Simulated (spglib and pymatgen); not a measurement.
```cif
data_Ir6Na6O36Sr18
_chemical_formula_sum 'Na6 Sr18 Ir6 O36'
_space_group_name_H-M_alt 'R-3c :H'
_space_group_IT_number 167
_space_group_name_Hall '-R 3 2"c'
_cell_length_a 9.72799
_cell_length_b 9.72799
_cell_length_c 11.66981
_cell_angle_alpha 90.000
_cell_angle_beta 90.000
_cell_angle_gamma 120.000
loop_
_atom_site_label
_atom_site_type_symbol
_atom_site_symmetry_multiplicity
_atom_site_Wyckoff_symbol
_atom_site_fract_x
_atom_site_fract_y
_atom_site_fract_z
_atom_site_occupancy
Na1 Na 6 a 0.00000 0.00000 0.25000 1
Sr1 Sr 18 e 0.35786 0.35786 0.25000 1
Ir1 Ir 6 b 0.00000 0.00000 0.00000 1
O1 O 36 f 0.17919 0.15583 0.10016 1
```

**Question.** Describe the stacking of atomic layers parallel to (100) and the surface mesh of an ideal cut.

**Answer.** Surface mesh 9.728 Å × 11.670 Å, angle 90.0°, area 113.52 Å². The stacking repeats (up to a lateral shift) every 2.808 Å. Layers (atoms within 0.1 Å grouped), per mesh:

```csv
layer,height (Å),atoms,gap to next (Å)
1,0.01,O4,0.20
2,0.20,O4,1.10
3,1.31,Sr2 O2,0.20
4,1.51,Sr2 Ir2 Na2,0.20
5,1.71,O2 Sr2,1.10
```

Coordinates from mp-6662 of the Materials Project (computed, not measured). Analysis: spglib and pymatgen, 0.01 Å.
